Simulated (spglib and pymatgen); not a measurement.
Data:

```
CELL_PARAMETERS angstrom
      4.31676     2.49229     7.37382
     -4.31676     2.49229     7.37382
      0.00000    -4.98457     7.37382
ATOMIC_POSITIONS crystal
  Fe 0.14230 0.14230 0.14230
  Sb 0.85667 0.85667 0.85667
  Sb 0.64343 0.64343 0.64343
  Sb 0.35643 0.35643 0.35643
  P  0.24900 0.53400 0.96250
  P  0.96250 0.24900 0.53400
  P  0.53400 0.96250 0.24900
  P  0.45810 0.03850 0.75330
  P  0.75330 0.45810 0.03850
  P  0.03850 0.75330 0.45810
  O  0.72230 0.48830 0.86650
  O  0.86650 0.72230 0.48830
  O  0.48830 0.86650 0.72230
  O  0.07610 0.72040 0.94030
  O  0.94030 0.07610 0.72040
  O  0.72040 0.94030 0.07610
  O  0.42440 0.56110 0.78100
  O  0.78100 0.42440 0.56110
  O  0.56110 0.78100 0.42440
  O  0.22330 0.36680 0.98920
  O  0.98920 0.22330 0.36680
  O  0.36680 0.98920 0.22330
  O  0.63590 0.01360 0.77170
  O  0.77170 0.63590 0.01360
  O  0.01360 0.77170 0.63590
  O  0.28380 0.05980 0.92280
  O  0.92280 0.28380 0.05980
  O  0.05980 0.92280 0.28380
  O  0.44380 0.21760 0.57290
  O  0.57290 0.44380 0.21760
  O  0.21760 0.57290 0.44380
  O  0.13230 0.27530 0.51610
  O  0.51610 0.13230 0.27530
  O  0.27530 0.51610 0.13230
```

**Question.** Find the space group, the conventional cell and the occupied Wyckoff positions.

**Answer.** Trigonal, point group 3, Pearson symbol hR34; the primitive cell holds 34 atoms. Sites, in one of the equivalent choices of origin:

Space group R3, hexagonal axes (No. 146); a = b = 8.634 Å, c = 22.121 Å, α = β = 90.00°, γ = 120.00°

```
atom  site  symmetry       x       y       z
----  ----  --------  ------  ------  ------
Fe      3a        3.  0.0000  0.0000  0.8577
Sb      3a        3.  0.0000  0.0000  0.1433
Sb      3a        3.  0.0000  0.0000  0.3566
Sb      3a        3.  0.0000  0.0000  0.6436
P       9b         1  0.3812  0.0473  0.0848
P       9b         1  0.2919  0.2885  0.2500
O       9b         1  0.2041  0.1741  0.3076
O       9b         1  0.1919  0.0280  0.0877
O       9b         1  0.0277  0.1922  0.4112
O       9b         1  0.4930  0.1294  0.1402
O       9b         1  0.1712  0.2065  0.1929
O       9b         1  0.4717  0.3043  0.2445
O       9b         1  0.1938  0.1615  0.5886
O       9b         1  0.4585  0.1577  0.0254
```

Coordinates from mp-774425 of the Materials Project (computed, not measured). By spglib and pymatgen, symprec 0.01 Å.
